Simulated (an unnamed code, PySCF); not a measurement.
SiH2I2, SMILES I[SiH2]I. Atoms are numbered in the order given.

```xyz
5

Si     0.0000     0.0000     1.1760
I      2.0389     0.0000    -0.2015
I     -2.0389     0.0000    -0.2015
H      0.0000     1.2281     2.0076
H      0.0000    -1.2281     2.0076
```

Geometry: B3LYP-D3(BJ)/def2-SVP. The isomer is the one that the SMILES or the coordinates give; other isomers of the formula were not compared. The def2 effective core potentials stand for the cores of I; spin–orbit coupling is left out.

Two levels are set side by side: PBE-D3(BJ)/def2-SVP (unnamed code) and B3LYP-D3(BJ)/def2-SVP (unnamed code). Each level has its own optimised geometry; the coordinates shown are those of the second. Frequencies come from the Hessian of PySCF at each geometry. Differences are taken from unrounded values.

| quantity | B3LYP-D3(BJ) |
|---|---|
| mean bond length (Å) | 1.972 |
| bond Si1–I2 (Å) | 2.461 |
| bond Si1–I3 (Å) | 2.461 |
| bond Si1–H4 (Å) | 1.483 |
| bond Si1–H5 (Å) | 1.483 |
| highest harmonic wavenumber (cm⁻¹) | 2266 |
| mean harmonic wavenumber (cm⁻¹) | 910 |
| zero-point energy (kcal/mol) | 11.71 |

### Question
What does PBE-D3(BJ) give, and how far is it from B3LYP-D3(BJ)? (An estimate is asked for; the answer gives what the named calculation found.)

### Answer

```csv
quantity,PBE-D3(BJ),PBE-D3(BJ) minus B3LYP-D3(BJ)
mean bond length (Å),1.979,0.007
bond Si1–I2 (Å),2.460,-0.001
bond Si1–I3 (Å),2.460,-0.001
bond Si1–H4 (Å),1.498,0.015
bond Si1–H5 (Å),1.498,0.015
highest harmonic wavenumber (cm⁻¹),2198,-68
mean harmonic wavenumber (cm⁻¹),880,-30
zero-point energy (kcal/mol),11.32,-0.39
```

Exact exchange shortens and stiffens bonds; PBE has none. Differences between two approximate levels are no errors against the true value.
